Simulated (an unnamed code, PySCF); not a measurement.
Gas-phase reaction (SMILES): O[Si](F)(F)F + Cl (HCl) -> F[Si](F)(F)Cl + O (H2O); hydrogen chloride cleaves one Si-O bond, a model of a ligand-exchange step.

Structures are relaxed separately at B3LYP-D3(BJ)/def2-TZVP in the unnamed code, one conformer each, not searched for the lowest. Valence correlation only, unless marked. Spin-orbit coupling is left out. No relativistic terms. CBS(X,Y): correlation extrapolated as X^-3; Hartree-Fock from the larger set. Thermal terms are rigid-rotor harmonic-oscillator values from B3LYP-D3(BJ) frequencies (unnamed code or PySCF) at 298.15 K and 1 atm. 1 Eh = 627.5095 kcal/mol.

```tsv
species	E, CCSD(T)/CBS(cc-pV(T+d)Z,cc-pV(Q+d)Z) (unnamed code) (Eh)	E, wB97M-V/def2-TZVPD (unnamed code) (Eh)	H - E (Eh)
O[Si](F)(F)F	-664.49289	-665.19965	0.03005
Cl (HCl)	-460.37849	-460.79070	0.01000
F[Si](F)(F)Cl	-1048.48822	-1049.54938	0.01742
O (H2O)	-76.37426	-76.43347	0.02495
```

Problem. Work out ΔE and ΔH at 298.15 K at the first level, then ΔH at the second.

Solution. 
1. ΔE = [(-1048.48822) + (-76.37426)] - [(-664.49289) + (-460.37849)] = 0.00890 Eh = 5.6 kcal/mol at CCSD(T)/CBS(cc-pV(T+d)Z,cc-pV(Q+d)Z).
2. The terms H - E add up to 0.00232 Eh, so ΔH = (0.00890 + (0.00232))×627.5095 = 7.0 kcal/mol.
3. At wB97M-V/def2-TZVPD the same steps give ΔE = 4.7 and ΔH = 6.2 kcal/mol, a shift of -0.8 from the first level.
4. These values are not checked against measurement here, since the tables used lack a sound gas-phase enthalpy of formation for at least one species.
